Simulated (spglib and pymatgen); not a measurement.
```cif
data_F24In4Li4Rb8
_chemical_formula_sum 'Rb8 Li4 In4 F24'
_space_group_name_H-M_alt 'Fm-3m'
_space_group_IT_number 225
_space_group_name_Hall '-F 4 2 3'
_cell_length_a 8.56910
_cell_length_b 8.56910
_cell_length_c 8.56910
_cell_angle_alpha 90.000
_cell_angle_beta 90.000
_cell_angle_gamma 90.000
loop_
_atom_site_label
_atom_site_type_symbol
_atom_site_symmetry_multiplicity
_atom_site_Wyckoff_symbol
_atom_site_fract_x
_atom_site_fract_y
_atom_site_fract_z
_atom_site_occupancy
Rb1 Rb 8 c 0.25000 0.25000 0.25000 1
Li1 Li 4 b 0.50000 0.50000 0.50000 1
In1 In 4 a 0.00000 0.00000 0.00000 1
F1 F 24 e 0.00000 0.00000 0.24715 1
```

**Question.** Describe the stacking of atomic layers parallel to (111) and the surface mesh of an ideal cut.

**Answer.** Surface mesh 6.059 Å × 6.059 Å, angle 120.0°, area 31.80 Å². The stacking repeats (up to a lateral shift) every 4.947 Å. Layers (atoms within 0.1 Å grouped), per mesh:

```
layer  height (Å)  atoms  formal charge  gap to next (Å)
-----  ----------  -----  -------------  ---------------
1            0.00     Li             +1             1.25
2            1.25  Rb F3             -2             1.23
3            2.47     In             +3             1.23
4            3.70  F3 Rb             -2             1.25
```

With formal charges Rb +1, Li +1, In +3, F -1: every repeat unit of whole layers carries a dipole, Tasker type III (polar); the ideal cut needs charge compensation.

The structure is the DFT-relaxed one (GGA, GGA+U or r2SCAN) of Materials Project entry mp-1113733. (spglib and pymatgen; tolerance 0.01 Å.)
